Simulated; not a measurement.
Consider the energy of configuration A over configuration B. The value is E(A) − E(B).

Cell A: a periodic stack of composition Ba2Sr2Ti4O12, 5.57 g/cm³, lattice held at the given values, so it may be under stress; spin state with PBE: run without spin, k-point mesh 8×8×2.
```
CELL_PARAMETERS angstrom
      3.95000     0.00000     0.00000
      0.00000     3.95000     0.00000
      0.00000     0.00000    15.92000
ATOMIC_POSITIONS crystal
  Ba 0.00000 0.00000 0.00645
  O  0.50000 0.50000 0.00049
  Ti 0.50000 0.50000 0.13758
  O  0.50000 0.00000 0.13032
  O  0.00000 0.50000 0.13032
  Ba 0.00000 0.00000 0.26175
  O  0.50000 0.50000 0.25528
  Ti 0.50000 0.50000 0.39234
  O  0.50000 0.00000 0.38670
  O  0.00000 0.50000 0.38670
  Sr 0.00000 0.00000 0.51329
  O  0.50000 0.50000 0.50758
  Ti 0.50000 0.50000 0.63688
  O  0.50000 0.00000 0.62987
  O  0.00000 0.50000 0.62987
  Sr 0.00000 0.00000 0.75835
  O  0.50000 0.50000 0.75281
  Ti 0.50000 0.50000 0.88207
  O  0.50000 0.00000 0.87353
  O  0.00000 0.50000 0.87353
```

Cell B: a periodic stack of composition Ba2Sr2Ti4O12, 5.57 g/cm³, lattice held at the given values, so it may be under stress; spin state with PBE: run without spin, k-point mesh 8×8×2.
```xyz
20
Lattice="3.9500 0.0000 0.0000 0.0000 3.9500 0.0000 0.0000 0.0000 15.9200" Properties=species:S:1:pos:R:3 pbc="T T T"
Ba     0.0298     0.0298     0.0839
O      1.9794     1.9794    -0.0019
Ti     2.0298     2.0298     2.1680
O      1.9703    -0.0128     2.0619
O     -0.0128     1.9703     2.0619
Ba     0.0263     0.0263     4.1468
O      1.9777     1.9777     4.0536
Ti     2.0309     2.0309     6.2239
O      1.9648    -0.0158     6.1430
O     -0.0158     1.9648     6.1430
Sr     0.0455     0.0455     8.1489
O      1.9592     1.9592     8.0677
Ti     2.0378     2.0378    10.1176
O      1.9650    -0.0138    10.0150
O     -0.0138     1.9650    10.0150
Sr     0.0491     0.0491    12.0506
O      1.9606     1.9606    11.9722
Ti     2.0375     2.0375    14.0207
O      1.9704    -0.0119    13.8942
O     -0.0119     1.9704    13.8942
```

Computed with an electronic-structure code (plane waves, PAW), the program's default PAW set, cutoff 420 eV, 500 eV for r2SCAN. The structures are at rest with PBE, within the held lattices; other levels are single points on them. HSE06 runs on coarser k-point meshes, mended by the PBE difference between the two meshes. Neutral cells; Fermi-Dirac smearing of at most 0.05 eV in the solids, energies taken to zero width. The lattices are those relaxed with PBE or held as stated, so at other levels the solids can be strained, which adds to the spread. Larger cells are relaxed from a start prepared with the learned potential CHGNet till forces fall under 0.03 eV/Å, which some starts already meet. A dispersion term (D3(BJ), or D4 for r2SCAN) was computed beside these levels and is taken off wherever the name lacks it. Static lattices, no vibrational contributions. No structure search was made; lower ones may exist. The runs are scalar-relativistic, without spin-orbit coupling. Values are for these cell sizes. Cell A has symmetry P4mm within 0.02 Å and got no random move, so less symmetric positions, which may lie lower, weren't tried. Cell B has symmetry Cm within 0.02 Å and got no random move, so less symmetric positions, which may lie lower, weren't tried.

Task: Give the value at the level HSE06.

Result: 0.02 eV for A less B, too close to call.

Task: What do the other levels give, and how wide is the spread?

Result: 
```
Functional  value (eV)  less HSE06
----------  ----------  ----------
PBE               0.01       -0.01
r2SCAN            0.01       -0.01
```

The levels shown span only 0.01 eV, too little to tell them apart.

The program is a quantum-chemistry and plane-wave code.
